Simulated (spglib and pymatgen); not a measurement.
## Mg$_{4}$CuNi structure problem

```cif
data_Cu3Mg12Ni3
_chemical_formula_sum 'Mg12 Cu3 Ni3'
_space_group_name_H-M_alt 'P6222'
_space_group_IT_number 180
_space_group_name_Hall 'P 62 2 (0 0 4)'
_cell_length_a 5.16541
_cell_length_b 5.16541
_cell_length_c 13.35891
_cell_angle_alpha 90.000
_cell_angle_beta 90.000
_cell_angle_gamma 120.000
loop_
_atom_site_label
_atom_site_type_symbol
_atom_site_symmetry_multiplicity
_atom_site_Wyckoff_symbol
_atom_site_fract_x
_atom_site_fract_y
_atom_site_fract_z
_atom_site_occupancy
Mg1 Mg 6 i 0.16129 0.32258 0.00000 1
Mg2 Mg 6 f 0.50000 0.50000 0.21862 1
Cu1 Cu 3 d 0.50000 0.00000 0.50000 1
Ni1 Ni 3 b 0.00000 0.00000 0.16667 1
```

### Question
Which lines does a powder of this crystal give with Cu Kα radiation (λ = 1.54184 Å)?

### Answer
Simulated powder pattern, Cu Kα, λ = 1.54184 Å (kinematic, ideal powder, no thermal factors, no anomalous dispersion; the 30 strongest lines at most, above 1 %, up to 2θ = 90°):

| 2θ (°) | d (Å) | I/Imax (%) | hkl |
|---|---|---|---|
| 19.85 | 4.473 | 16 | (1 0 -1 0) |
| 19.94 | 4.453 | 52 | (0003) |
| 20.94 | 4.242 | 30 | (1 0 -1 1) |
| 23.94 | 3.717 | 18 | (1 0 -1 2) |
| 28.28 | 3.156 | 5.1 | (1 0 -1 3) |
| 37.33 | 2.409 | 36 | (1 1 -2 2) |
| 39.28 | 2.294 | 38 | (1 0 -1 5) |
| 40.32 | 2.237 | 51 | (2 0 -2 0) |
| 40.37 | 2.234 | 9.7 | (1 1 -2 3) |
| 40.52 | 2.226 | 18 | (0006) |
| 44.34 | 2.043 | 6.7 | (1 1 -2 4) |
| 45.38 | 1.999 | 100 | (2 0 -2 3) |
| 45.51 | 1.993 | 9.7 | (1 0 -1 6) |
| 49.06 | 1.857 | 4.0 | (1 1 -2 5) |
| 52.10 | 1.755 | 4.8 | (1 0 -1 7) |
| 54.72 | 1.677 | 4.6 | (2 1 -3 1) |
| 58.49 | 1.578 | 9.8 | (2 0 -2 6) |
| 59.05 | 1.564 | 4.3 | (1 0 -1 8) |
| 63.97 | 1.455 | 6.7 | (3 0 -3 2) |
| 65.31 | 1.429 | 16 | (2 1 -3 5) |
| 66.70 | 1.402 | 9.9 | (1 1 -2 8) |
| 69.85 | 1.347 | 3.9 | (2 1 -3 6) |
| 73.31 | 1.291 | 17 | (2 2 -4 0) |
| 76.86 | 1.240 | 6.5 | (2 2 -4 3) |
| 77.12 | 1.237 | 6.1 | (2 0 -2 9) |
| 81.04 | 1.187 | 4.5 | (1 1 -2 10) |
| 86.49 | 1.125 | 6.5 | (3 1 -4 5) |
| 87.16 | 1.118 | 4.7 | (4 0 -4 0) |
| 87.28 | 1.117 | 10.0 | (2 2 -4 6) |
| 87.76 | 1.112 | 4.3 | (3 0 -3 8) |

The structure is the DFT-relaxed one (GGA, GGA+U or r2SCAN) of Materials Project entry mp-1222193. By spglib and pymatgen, symprec 0.01 Å.
